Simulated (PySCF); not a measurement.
Constitutional and geometric isomers with formula C3H4O. Gas-phase values, no solvent. One relaxed conformer stands for each flexible species; it need not be the lowest. Strings in code marks are SMILES.

Quantity: electronic energy of isomers of C3H4O relative to `C=CC=O` (C–C–C–O torsion 180°), in kJ/mol.

Case: `C1[C@@H]2O[C@H]12`. Geometry of `O1[C@@H]2[C@H]1C2` (neutral, multiplicity 1, Å):

```xyz
8

C     -0.8845    -0.0406    -0.1644
C      0.3916     0.7274     0.0424
O      1.1783     0.0176    -0.9551
C      0.4443    -0.7027     0.0743
H     -1.5895    -0.0479     0.6742
H     -1.3216    -0.0791    -1.1683
H      0.7821     1.5002     0.6948
H      0.8895    -1.4148     0.7598
```

Question: Give the electronic energy of isomers of C3H4O relative to `C=CC=O` (C–C–C–O torsion 180°) at the level PBE-D3(BJ)/def2-TZVP (PySCF).

Answer: 220.7 kJ/mol.
